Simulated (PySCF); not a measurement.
Gas-phase reaction: 3 GaH(CH3)2 + CH4 + C2H2 (acetylene) → 3 Ga(CH3)3

Energies from PySCF, thermal terms from the rigid-rotor harmonic-oscillator model, ideal gas at 1 bar. † marks an energy on the PBE0/def2-TZVP geometry and frequencies; other levels use their own. 6-31G* has spherical d functions here. All species are closed-shell singlets. Ga: all electrons, no relativistic terms. GaH(CH3)2: computed as isolated molecules; such fragments, hydroxides, amides, oligomers or adducts are transient or little studied in the gas.

HF/6-31G* gives ΔH°(298 K) = -268 kJ.

Q: What do ωB97X-V/def2-TZVP†, PBE0/def2-QZVP†, r2SCAN/def2-TZVP† give?

A: ωB97X-V/def2-TZVP†: -330 kJ; PBE0/def2-QZVP†: -336 kJ; r2SCAN/def2-TZVP†: -330 kJ. For scale, ΔH°(298 K) is -268 kJ at this level, -318 kJ at ωB97M-V/def2-TZVP†, and runs from -388 to -250 kJ over the 18 levels computed († marks an energy on the PBE0/def2-TZVP geometry).
